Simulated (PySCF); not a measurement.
Gas-phase reaction: 4 SnHCl3 ⇌ 3 SnCl4 + SnH2 + H2

Computed with PySCF (xtb for GFN2) and rigid-rotor harmonic-oscillator thermochemistry at 1 bar. † marks an energy on the PBE0/def2-TZVP geometry and frequencies; other levels use their own. CCSD(T) freezes the core. All species are closed-shell singlets. Sn: scalar-relativistic def2 core potential, no spin-orbit coupling. SnHCl3, SnH2: computed as isolated molecules; such fragments, hydroxides, amides, oligomers or adducts are transient or little studied in the gas. CCSD(T) isn't extrapolated to the basis-set limit; its ΔH°(298 K) is 112.9 kJ in def2-SVP and 123.7 kJ in def2-TZVPP. The harmonic model lacks anharmonicity and excited electronic states, which grow with temperature; levels with a mode under 35 cm⁻¹ are left out. Soft modes under 120 cm⁻¹ make the harmonic entropy rough for SnHCl3, SnCl4.

ΔH° and ΔS° at 298 K: BLYP/def2-TZVP† 95 kJ, 81 J/K; CCSD(T)/def2-SVP† 113 kJ, 81 J/K; GFN2-xTB 3 kJ, 83 J/K; HF/def2-TZVP† 137 kJ, 81 J/K; M06-2X/def2-TZVP† 126 kJ, 81 J/K.

Problem. With the heat capacities included, give log10 K (1 bar) at 500, 800, 1200, 1400, 2000 K from BLYP/def2-TZVP†, CCSD(T)/def2-SVP†, GFN2-xTB, HF/def2-TZVP†, M06-2X/def2-TZVP†.

Solution. 
```tsv
T (K)	BLYP/def2-TZVP†	CCSD(T)/def2-SVP†	GFN2-xTB	HF/def2-TZVP†	M06-2X/def2-TZVP†
500	-5.6	-7.5	4.1	-10.0	-8.9
800	-1.8	-3.0	4.2	-4.5	-3.8
1200	0.3	-0.5	4.1	-1.6	-1.1
1400	0.8	0.2	4.1	-0.7	-0.3
2000	1.8	1.4	3.9	0.7	1.0
```
